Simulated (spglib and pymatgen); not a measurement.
## Sr: one structure

Space group P6₃/mmc (No. 194); a = 4.3012 Å, b = 4.3012 Å, c = 7.0446 Å, α = 90.00°, β = 90.00°, γ = 120.00°

```json
[
 {"atom": "Sr", "site": "2c", "symmetry": "-6m2", "x": "0.3333", "y": "0.6667", "z": "0.2500"}
]
```

**Question.** List the strongest reflections for neutron radiation (λ = 1.5401 Å).

**Answer.** Simulated powder pattern, neutron, λ = 1.5401 Å (kinematic, ideal powder, no thermal factors, coherent scattering alone; the 30 strongest lines at most, above 1 %, up to 2θ = 90°):

```csv
2θ (°),d (Å),I/Imax (%),hkl
23.86,3.725,21,(1 0 -1 0)
25.26,3.522,25,(0002)
27.05,3.293,100,(1 0 -1 1)
35.02,2.559,21,(1 0 -1 2)
41.96,2.151,30,(1 1 -2 0)
45.62,1.986,38,(1 0 -1 3)
48.84,1.862,5.7,(2 0 -2 0)
49.61,1.836,44,(1 1 -2 2)
50.64,1.801,32,(2 0 -2 1)
51.86,1.761,6.9,(0004)
55.77,1.646,9.2,(2 0 -2 2)
57.85,1.592,8.7,(1 0 -1 4)
63.70,1.459,22,(2 0 -2 3)
66.32,1.408,7.1,(2 1 -3 0)
67.80,1.381,41,(2 1 -3 1)
68.83,1.363,27,(1 1 -2 4)
71.51,1.318,19,(1 0 -1 5)
72.18,1.307,13,(2 1 -3 2)
73.99,1.280,6.1,(2 0 -2 4)
76.66,1.242,12,(3 0 -3 0)
79.24,1.207,34,(2 1 -3 3)
81.97,1.174,3.6,(0006)
82.23,1.171,22,(3 0 -3 2)
86.52,1.124,16,(2 0 -2 5)
86.89,1.120,5.2,(1 0 -1 6)
88.89,1.100,10,(2 1 -3 4)
```

The structure is the DFT-relaxed one (GGA, GGA+U or r2SCAN) of Materials Project entry mp-139. Worked out with spglib and pymatgen to 0.01 Å.
